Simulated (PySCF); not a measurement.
Gas-phase reaction: 3 SnH₂Cl₂ ⇌ 2 SnH₃Cl + SnCl₄

Method: PySCF energies plus ideal-gas RRHO corrections (1 bar). † marks an energy on the PBE0/def2-TZVP geometry and frequencies. MP2 freezes the core. All species are closed-shell singlets. Sn: scalar-relativistic def2 core potential, no spin-orbit coupling. SnH₂Cl₂, SnH₃Cl: computed as isolated molecules; such fragments, hydroxides, amides, oligomers or adducts are transient or little studied in the gas. MP2 isn't extrapolated to the basis-set limit.

MP2/def2-TZVPP† gives ΔH°(298 K) = 16 kJ.

Problem. What do PBE0/def2-QZVP†, LDA/def2-TZVP†, BLYP/def2-TZVP† give?

Solution. PBE0/def2-QZVP†: 23 kJ; LDA/def2-TZVP†: 19 kJ; BLYP/def2-TZVP†: 23 kJ. For scale, ΔH°(298 K) is 16 kJ at this level, 19 kJ at ωB97M-V/def2-TZVP†, and runs from 7 to 26 kJ over the 18 levels computed.
